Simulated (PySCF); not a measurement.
Gas-phase reaction: 2 GaCl3 + GaH = H + 3 GaCl2

Energies from PySCF, thermal terms from the rigid-rotor harmonic-oscillator model, ideal gas at 1 bar. † marks an energy on the PBE0/def2-TZVP geometry and frequencies. MP2 and CCSD(T) freeze the core. Open shells (unrestricted): H (multiplicity 2), GaCl2 (multiplicity 2); the rest are closed-shell singlets. Ga: all electrons, no relativistic terms. GaH, GaCl2: computed as isolated molecules; such fragments, hydroxides, amides, oligomers or adducts are transient or little studied in the gas. MP2 isn't extrapolated to the basis-set limit; its ΔH°(298 K) is 417.8 kJ in def2-SVP and 419.2 kJ in def2-TZVPP. CCSD(T) isn't extrapolated to the basis-set limit; its ΔH°(298 K) is 438.6 kJ in def2-SVP and 437.3 kJ in def2-TZVPP. The harmonic model lacks anharmonicity and excited electronic states, which grow with temperature; levels with a mode under 35 cm⁻¹ are left out. Soft modes under 120 cm⁻¹ make the harmonic entropy rough for GaCl2.

ΔH° and ΔS° at 298 K: CCSD(T)/def2-SVP† 439 kJ, 171 J/K; HF/def2-TZVP† 297 kJ, 171 J/K; M06-2X/def2-TZVP† 395 kJ, 171 J/K; MP2/def2-SVP† 418 kJ, 171 J/K.

**Question.** With the heat capacities included, give log10 K (1 bar) at 600, 1000, 1200, 1400, 2500 K from CCSD(T)/def2-SVP†, HF/def2-TZVP†, M06-2X/def2-TZVP†, MP2/def2-SVP†.

**Answer.** 
```json
[
 {"T (K)": "600", "CCSD(T)/def2-SVP†": "-29.2", "HF/def2-TZVP†": "-16.9", "M06-2X/def2-TZVP†": "-25.4", "MP2/def2-SVP†": "-27.4"},
 {"T (K)": "1000", "CCSD(T)/def2-SVP†": "-14.0", "HF/def2-TZVP†": "-6.5", "M06-2X/def2-TZVP†": "-11.7", "MP2/def2-SVP†": "-12.9"},
 {"T (K)": "1200", "CCSD(T)/def2-SVP†": "-10.2", "HF/def2-TZVP†": "-4.0", "M06-2X/def2-TZVP†": "-8.3", "MP2/def2-SVP†": "-9.3"},
 {"T (K)": "1400", "CCSD(T)/def2-SVP†": "-7.5", "HF/def2-TZVP†": "-2.2", "M06-2X/def2-TZVP†": "-5.8", "MP2/def2-SVP†": "-6.7"},
 {"T (K)": "2500", "CCSD(T)/def2-SVP†": "-0.4", "HF/def2-TZVP†": "2.6", "M06-2X/def2-TZVP†": "0.5", "MP2/def2-SVP†": "0.1"}
]
```
